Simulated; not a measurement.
Bond stretch in SeB (cation, charge +1), lowest triplet found (which spin is the ground state isn't settled by this scan).

CASSCF(8,8)/cc-pVDZ.

The active space was taken from AVAS on the full valence shells. The lowest solution found at each distance is kept, so the active orbitals can change their character along the curve. Natural occupation numbers of the active orbitals:

| R / Å | occupations |
|---|---|
| 1.47 | 1.99 1.97 1.96 1.00 0.99 0.05 0.03 0.02 |
| 1.59 | 1.99 1.96 1.95 1.00 0.99 0.05 0.03 0.02 |
| 1.71 | 1.99 1.96 1.95 1.00 0.99 0.06 0.03 0.02 |
| 1.76 | 1.99 1.96 1.95 1.00 0.99 0.06 0.03 0.03 |
| 1.86 | 1.99 1.95 1.94 1.00 0.99 0.06 0.03 0.03 |
| 1.95 | 1.99 1.94 1.94 1.00 0.99 0.07 0.04 0.03 |
| 2.00 | 1.99 1.94 1.94 1.00 0.99 0.07 0.04 0.03 |
| 2.04 | 1.99 1.94 1.93 1.00 0.99 0.07 0.04 0.03 |
| 2.13 | 1.99 1.93 1.92 1.00 0.99 0.08 0.05 0.04 |
| 2.22 | 1.99 1.93 1.91 1.00 0.99 0.08 0.06 0.04 |

The scan ran from 1.47 to 6.92 Å; beyond the distances shown full CI changes its symmetry label.
